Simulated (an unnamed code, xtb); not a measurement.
Zero-point energy: GFN2-xTB against PBE0-D3(BJ) for 8 period-2 species (kcal/mol; each level at its own relaxed geometries; xtb for GFN2-xTB; the unnamed code for the rest; where no basis is named, def2-TZVP; DFT functionals carry a dispersion term only where D3 is named).

| species | quantity | GFN2-xTB |
|---|---|---|
| C7H7 (charge +1) (SMILES [CH+]1C=CC=CC=C1), singlet | harmonic zero-point energy | 71.04 |
| C4H4 (SMILES C1=CC=C1), singlet | harmonic zero-point energy | 37.89 |
| [B7]+, three-dimensional, 12 bonds (6 B with 3 neighbours, 1 B with 6 neighbours) (C6v), singlet | harmonic zero-point energy | 15.69 |
| C2H7BO (SMILES CB(C)O), singlet | harmonic zero-point energy | 57.06 |
| C4H7F (SMILES C/C=C(/C)F), singlet | harmonic zero-point energy | 61.67 |
| C4H4B2 (SMILES b1cbccc1), singlet | harmonic zero-point energy | 43.47 |
| C3H8O (SMILES CCCO), singlet | harmonic zero-point energy | 66.82 |
| [C2H7O]+ (SMILES CC[OH2+]), singlet | harmonic zero-point energy | 55.47 |

In which direction, and by how much, should these GFN2-xTB values differ from PBE0-D3(BJ)?

Over these rows GFN2-xTB lies above PBE0-D3(BJ) in 0 and below it in 8. Mean signed difference -1.52 kcal/mol (median -1.33), mean absolute 1.52 kcal/mol. Range: -3.79 (C7H7 (charge +1) (SMILES [CH+]1C=CC=CC=C1), singlet) to -0.02 (C4H4B2 (SMILES b1cbccc1), singlet); the mean absolute value is 2.9 % of the mean PBE0-D3(BJ) value.

| species | quantity | GFN2-xTB | PBE0-D3(BJ) | GFN2-xTB − PBE0-D3(BJ) |
|---|---|---|---|---|
| C7H7 (charge +1) (SMILES [CH+]1C=CC=CC=C1), singlet | harmonic zero-point energy | 71.04 | 74.83 | -3.79 |
| C4H4 (SMILES C1=CC=C1), singlet | harmonic zero-point energy | 37.89 | 38.54 | -0.64 |
| [B7]+, three-dimensional, 12 bonds (6 B with 3 neighbours, 1 B with 6 neighbours) (C6v), singlet | harmonic zero-point energy | 15.69 | 16.90 | -1.21 |
| C2H7BO (SMILES CB(C)O), singlet | harmonic zero-point energy | 57.06 | 57.91 | -0.85 |
| C4H7F (SMILES C/C=C(/C)F), singlet | harmonic zero-point energy | 61.67 | 63.13 | -1.46 |
| C4H4B2 (SMILES b1cbccc1), singlet | harmonic zero-point energy | 43.47 | 43.49 | -0.02 |
| C3H8O (SMILES CCCO), singlet | harmonic zero-point energy | 66.82 | 68.32 | -1.51 |
| [C2H7O]+ (SMILES CC[OH2+]), singlet | harmonic zero-point energy | 55.47 | 58.17 | -2.70 |

PBE0-D3(BJ) is itself an approximate functional, so these are differences between two approximations. How the rows were picked: each rests on the lowest structure that PBE0-D3(BJ) found for a species, here main-group singlets alone, and only if it has the bonds drawn (isomer and cluster sets apart). 8 such values of this class stand on points that pass the checks (modes over 15 cm⁻¹, clear bonding, no singlet with degenerate open orbitals and, where defined, T1 under 0.022 for singlets or 0.03 for open shells and <S²> within 0.1 of the pure value); species with a large T1 in CCSD(T) are not taken. For 8 of them GFN2-xTB reaches like points (same bonds, angles within 12°, torsions within 30°, angle sums at three-coordinate atoms within 8°) that pass too. All of them are shown. Differences are taken before rounding.

[B7]+, three-dimensional, 12 bonds (6 B with 3 neighbours, 1 B with 6 neighbours) (C6v), singlet: The multiplicity was held at 1; other spin states were not compared, and one may lie lower.
